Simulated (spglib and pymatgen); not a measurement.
Simulated powder pattern, Cu Kα, λ = 1.54184 Å (kinematic, ideal powder, no thermal factors, no anomalous dispersion; the 14 strongest lines at most, above 1 %, up to 2θ = 90°):

```json
[
 {"2θ (°)": "13.53", "I/Imax (%)": "9.6"},
 {"2θ (°)": "27.23", "I/Imax (%)": "100"},
 {"2θ (°)": "27.25", "I/Imax (%)": "33"},
 {"2θ (°)": "45.21", "I/Imax (%)": "47"},
 {"2θ (°)": "45.23", "I/Imax (%)": "47"},
 {"2θ (°)": "53.58", "I/Imax (%)": "15"},
 {"2θ (°)": "53.59", "I/Imax (%)": "30"},
 {"2θ (°)": "53.61", "I/Imax (%)": "15"},
 {"2θ (°)": "65.87", "I/Imax (%)": "15"},
 {"2θ (°)": "72.65", "I/Imax (%)": "12"},
 {"2θ (°)": "83.48", "I/Imax (%)": "7.7"},
 {"2θ (°)": "83.50", "I/Imax (%)": "15"},
 {"2θ (°)": "83.54", "I/Imax (%)": "7.7"},
 {"2θ (°)": "89.85", "I/Imax (%)": "6.9"}
]
```

Problem. Which structure gives this pattern?
(A) AlGaAs2, R3m, hexagonal axes (No. 160), a = b = 4.0113 Å, c = 19.6376 Å, α = β = 90.00°, γ = 120.00°
(B) GaAsO4, C222₁ (No. 20), a = 7.0235 Å, b = 7.0480 Å, c = 7.1418 Å, α = β = γ = 90.00°
(C) Ba(AlGa)2, I4/mmm (No. 139), a = b = 4.5018 Å, c = 11.1213 Å, α = β = γ = 90.00°
(D) Ca(GaAs)2, R-3m, hexagonal axes (No. 166), a = b = 3.9893 Å, c = 24.9938 Å, α = β = 90.00°, γ = 120.00°

Solution. A, AlGaAs2, R3m, hexagonal axes (No. 160), a = b = 4.0113 Å, c = 19.6376 Å, α = β = 90.00°, γ = 120.00°

Other candidates: Ba(AlGa)2, DFT-relaxed, Materials Project mp-1207061; Ca(GaAs)2, DFT-relaxed, Materials Project mp-1070099; GaAsO4, DFT-relaxed, Materials Project mp-1102977.

Structure: Materials Project mp-1228891, relaxed with DFT. (spglib and pymatgen; tolerance 0.01 Å.)
